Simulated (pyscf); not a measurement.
A first-order saddle from PySCF, ωB97X-D3(BJ)/def2-SVP:

```
O
H 1 1.2713
H 2 0.9744 1 144.96
Si 1 1.6811 2 130.18 3 122.46
Si 3 1.7137 2 78.57 1 -2.01
F 5 1.6349 3 83.65 2 -177.85
O 5 1.6485 6 99.93 3 115.35
H 7 0.9636 5 112.69 6 -166.78
H 5 1.4788 6 99.28 3 -118.44
H 4 1.4867 1 108.89 2 101.85
H 4 1.4896 10 110.30 1 -118.55
H 4 1.4911 10 109.66 11 -120.75
```

Surface: singlet, charge 0. Lowest wavenumbers (cm⁻¹): 1257i, 68, 72, 108, 237.

**Question.** Name the species on either side of this saddle.

**Answer.** HO–SiH₂–F (SMILES O[SiH2]F) + HO–SiH₃ (SMILES O[SiH3]) ⇌ HO–SiH(F)–O–SiH₃ (SMILES O[SiH](F)O[SiH3]) + H₂ (SMILES [H][H]), a four-centre exchange read from left to right: H–Si, H–O broken and O–Si, H–H formed. At ωB97M-D3(BJ)/def2-TZVP it lies +124.9 kJ/mol from the left side and +244.5 kJ/mol from the right (each side as separated species at their lowest minima found). On the reactant side the descent ends in a complex, 21.0 kJ/mol under the separated species and 143.0 kJ/mol under the saddle at ωB97X-D3(BJ)/def2-TZVP. At the saddle there is also a short H–Si contact that neither side keeps. One saddle was located; it need not be the lowest between these sides.
